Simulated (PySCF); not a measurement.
Gas-phase reaction: 4 PO2 + 2 H2O = 4 HPO2 + O2

Energies from PySCF, thermal terms from the rigid-rotor harmonic-oscillator model, ideal gas at 1 bar. † marks an energy on the PBE0/def2-TZVP geometry and frequencies; other levels use their own. CCSD(T) freezes the core. Open shells (unrestricted): PO2 (multiplicity 2), O2 (multiplicity 3); the rest are closed-shell singlets. B3LYP is the form with VWN-RPA correlation. HPO2: computed as isolated molecules; such fragments, hydroxides, amides, oligomers or adducts are transient or little studied in the gas. CCSD(T) isn't extrapolated to the basis-set limit; its ΔH°(298 K) is -298.0 kJ in def2-SVP and -215.6 kJ in def2-TZVPP. The harmonic model lacks anharmonicity and excited electronic states, which grow with temperature; levels with a mode under 35 cm⁻¹ are left out. Internal rotation in HPO2 is treated as a harmonic vibration of one conformer, which makes the entropy rough.

```json
[
 {"level": "B3LYP/def2-TZVP†", "ΔE electronic, kJ": "-214", "ΔH°(298 K), kJ": "-206", "ΔS°(298 K), J/K": "-144", "ΔG°(1200 K), kJ": "-40"},
 {"level": "CCSD(T)/def2-TZVPP†", "ΔE electronic, kJ": "-223", "ΔH°(298 K), kJ": "-216", "ΔS°(298 K), J/K": "-144", "ΔG°(1200 K), kJ": "-50"},
 {"level": "M06-2X/def2-TZVP†", "ΔE electronic, kJ": "-291", "ΔH°(298 K), kJ": "-283", "ΔS°(298 K), J/K": "-144", "ΔG°(1200 K), kJ": "-118"},
 {"level": "PBE/def2-SVP", "ΔE electronic, kJ": "-279", "ΔH°(298 K), kJ": "-272", "ΔS°(298 K), J/K": "-144", "ΔG°(1200 K), kJ": "-106"},
 {"level": "PBE/def2-TZVP†", "ΔE electronic, kJ": "-178", "ΔH°(298 K), kJ": "-170", "ΔS°(298 K), J/K": "-144", "ΔG°(1200 K), kJ": "-5"},
 {"level": "PBE0/def2-TZVP", "ΔE electronic, kJ": "-228", "ΔH°(298 K), kJ": "-220", "ΔS°(298 K), J/K": "-144", "ΔG°(1200 K), kJ": "-54"},
 {"level": "LDA/def2-TZVP†", "ΔE electronic, kJ": "-240", "ΔH°(298 K), kJ": "-232", "ΔS°(298 K), J/K": "-144", "ΔG°(1200 K), kJ": "-67"},
 {"level": "ωB97M-V/def2-TZVP†", "ΔE electronic, kJ": "-289", "ΔH°(298 K), kJ": "-282", "ΔS°(298 K), J/K": "-144", "ΔG°(1200 K), kJ": "-116"}
]
```
ΔH° is lowest at M06-2X/def2-TZVP† and highest at PBE/def2-TZVP†. No reference value is set beside these.
